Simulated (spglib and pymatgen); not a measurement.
## LaScSi structure problem

A powder of LaScSi is tetragonal.

Simulated powder pattern, Cu Kα, λ = 1.54184 Å (kinematic, ideal powder, no thermal factors, no anomalous dispersion; the 18 strongest lines at most, above 1 %, up to 2θ = 90°):

| 2θ (°) | I/Imax (%) |
|---|---|
| 10.87 | 14 |
| 21.13 | 18 |
| 26.24 | 100 |
| 29.01 | 42 |
| 31.06 | 78 |
| 33.00 | 28 |
| 34.39 | 60 |
| 36.60 | 38 |
| 41.49 | 49 |
| 49.76 | 35 |
| 54.00 | 45 |
| 54.95 | 49 |
| 60.12 | 16 |
| 69.22 | 14 |
| 70.31 | 12 |
| 71.13 | 25 |
| 81.72 | 12 |
| 85.84 | 14 |

### Question
Assign Miller indices and find the cell.

### Answer
Centring I, a = 4.3532 Å, b = 4.3532 Å, c = 16.2853 Å, α = 90.00°, β = 90.00°, γ = 90.00°. Lines: 10.87° (002), 21.13° (101), 26.24° (103), 29.01° (110), 31.06° (112), 33.00° (006), 34.39° (105), 36.60° (114), 41.49° (200), 49.76° (213), 54.00° (206)+(118), 54.95° (215)+(109), 60.12° (220), 69.22° (312), 70.31° (226), 71.13° (219)+(305), 81.72° (2 1 11), 85.84° (325)+(309). The structure behind the pattern has space group I4/mmm (No. 139); the lines alone need not fix it.

Coordinates from mp-1024951 of the Materials Project (computed, not measured). (spglib and pymatgen; tolerance 0.01 Å.)
